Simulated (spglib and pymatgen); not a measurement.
# Li3Cr2(PO4)3: a form to analyse

Space group P1 (No. 1); a = 8.3675 Å, b = 8.3783 Å, c = 8.9804 Å, α = 62.33°, β = 89.99°, γ = 60.10°

```csv
atom,site,symmetry,x,y,z
Li,1a,1,0.9179,0.4194,0.8484
Li,1a,1,0.6715,0.0637,0.8565
Li,1a,1,0.2544,0.9315,0.6266
Li,1a,1,0.7308,0.1892,0.1378
Li,1a,1,0.3281,0.9348,0.1351
Li,1a,1,0.0788,0.5994,0.1344
Cr,1a,1,0.6478,0.6999,0.9552
Cr,1a,1,0.8533,0.2885,0.5639
Cr,1a,1,0.1436,0.7116,0.4320
Cr,1a,1,0.3455,0.3064,0.0413
P,1a,1,0.9618,0.7887,0.7518
P,1a,1,0.5395,0.5041,0.7470
P,1a,1,0.2505,0.2105,0.7474
P,1a,1,0.7474,0.7901,0.2497
P,1a,1,0.4633,0.4974,0.2510
P,1a,1,0.0387,0.2116,0.2436
O,1a,1,0.8265,0.7071,0.8008
O,1a,1,0.8675,0.0111,0.7369
O,1a,1,0.5364,0.3095,0.8998
O,1a,1,0.7459,0.3894,0.7305
O,1a,1,0.0003,0.8104,0.5802
O,1a,1,0.5088,0.6681,0.7987
O,1a,1,0.4680,0.0283,0.8030
O,1a,1,0.2061,0.2462,0.9054
O,1a,1,0.1542,0.6275,0.9085
O,1a,1,0.8024,0.5821,0.4181
O,1a,1,0.8752,0.8698,0.2670
O,1a,1,0.3797,0.6380,0.5755
O,1a,1,0.6135,0.3702,0.4273
O,1a,1,0.1276,0.1317,0.7187
O,1a,1,0.2001,0.4192,0.5825
O,1a,1,0.8406,0.3682,0.0930
O,1a,1,0.7897,0.7520,0.0922
O,1a,1,0.5310,0.9750,0.1935
O,1a,1,0.4930,0.3405,0.1904
O,1a,1,0.0128,0.1831,0.4211
O,1a,1,0.2553,0.6096,0.2666
O,1a,1,0.4759,0.6876,0.1079
O,1a,1,0.1327,0.9898,0.2585
O,1a,1,0.1676,0.2995,0.1928
```

**Question.** Compute the powder pattern for Cu Kα radiation (λ = 1.54184 Å).

**Answer.** Simulated powder pattern, Cu Kα, λ = 1.54184 Å (kinematic, ideal powder, no thermal factors, no anomalous dispersion; the 30 strongest lines at most, above 1 %, up to 2θ = 90°):

```
2θ (°)  I/Imax (%)             hkl
------  ----------  --------------
14.44           44           (010)
14.50          100  (111)+(-1 0 1)
19.81           48           (101)
19.83           55        (1 1 -1)
19.87           46           (012)
21.19           11        (-1 1 1)
21.24         10.0           (210)
23.46           13           (002)
24.21           34        (1 -1 0)
24.24           37           (120)
24.29           37           (211)
24.30           38        (-1 1 2)
24.31           67  (2 1 -1)+(122)
29.12           33           (020)
29.24           70  (222)+(-2 0 2)
31.75           19        (1 -1 1)
31.78           29        (1 2 -1)
31.84           31           (212)
31.87           17        (2 1 -2)
31.89           49  (-1 1 3)+(123)
32.90           12     (132)+(231)
36.37          8.9           (311)
37.13           14           (032)
37.18           15  (-3 0 1)+(223)
37.22           14           (331)
49.80          9.9  (244)+(4 2 -2)
52.34           14  (-1 2 5)+(135)
57.75          8.9     (254)+(521)
61.62           18  (345)+(4 1 -4)
67.02           10     (363)+(236)
```

Coordinates from mp-780606 of the Materials Project (computed, not measured). (spglib and pymatgen; tolerance 0.01 Å.)
